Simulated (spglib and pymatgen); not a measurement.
LiSmGe: hexagonal, a = 7.2043 Å, b = 7.2043 Å, c = 4.3087 Å, α = 90.00°, β = 90.00°, γ = 120.00°.

Problem. Give the spacings of the planes (-2 0 3) and (3 -1 -1) and the angle between them.

Solution. d(-2 0 3) = 1.305 Å, d(3 -1 -1) = 2.069 Å, angle between normals 141.5°; both lie in the zone [372].

Problem. Compute d for (120) and (3 3 -1) and their interplanar angle.

Solution. d(120) = 2.358 Å, d(3 3 -1) = 1.157 Å, angle between normals 18.9°; both lie in the zone [-2 1 -3].

Problem. Give the spacings of the planes (-2 3 -1) and (103) and the angle between them.

Solution. d(-2 3 -1) = 2.069 Å, d(103) = 1.400 Å, angle between normals 120.3°; both lie in the zone [9 5 -3].

Structure: Materials Project mp-15822, relaxed with DFT. Analysis: spglib and pymatgen, 0.01 Å.
